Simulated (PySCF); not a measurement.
C₄H₄Cl₂, SMILES C=C(Cl)C(=C)Cl. Atoms are numbered in the order given.

```xyz
10

C      1.8187     0.4410     0.0000
C      0.4843     0.5564     0.0000
Cl    -0.2295     2.1635     0.0000
C     -0.4843    -0.5564     0.0000
C     -1.8187    -0.4410     0.0000
Cl     0.2295    -2.1635     0.0000
H      2.4550     1.3263     0.0000
H      2.2815    -0.5454     0.0000
H     -2.2815     0.5454     0.0000
H     -2.4550    -1.3263     0.0000
```

Coordinates come from a B3LYP-D3(BJ)/def2-SVP optimisation. The values are those of a single conformer.

Two levels are set side by side: PBE/pcSseg-1 (PySCF) and B3LYP/pcSseg-1 (PySCF). GIAO shifts against HCl (³⁵Cl), TMS (¹H), TMS (¹³C) at the same level; non-relativistic, no solvent, atoms listed together averaged. Without spin–orbit terms, shifts of atoms bonded to Cl or Br come out too high at both levels. Differences are taken from unrounded values.

| quantity | B3LYP | PBE | PBE minus B3LYP |
|---|---|---|---|
| δ(¹³C) of C1, C5 (ppm) | 127.4 | 124.3 | -3.1 |
| δ(¹³C) of C2, C4 (ppm) | 153.1 | 150.6 | -2.5 |
| δ(³⁵Cl) of Cl3, Cl6 (ppm) | 250.2 | 275.0 | 24.7 |

Rough cost on one machine, each run with all the roots and properties that it gave: B3LYP against PBE within a factor of 2.
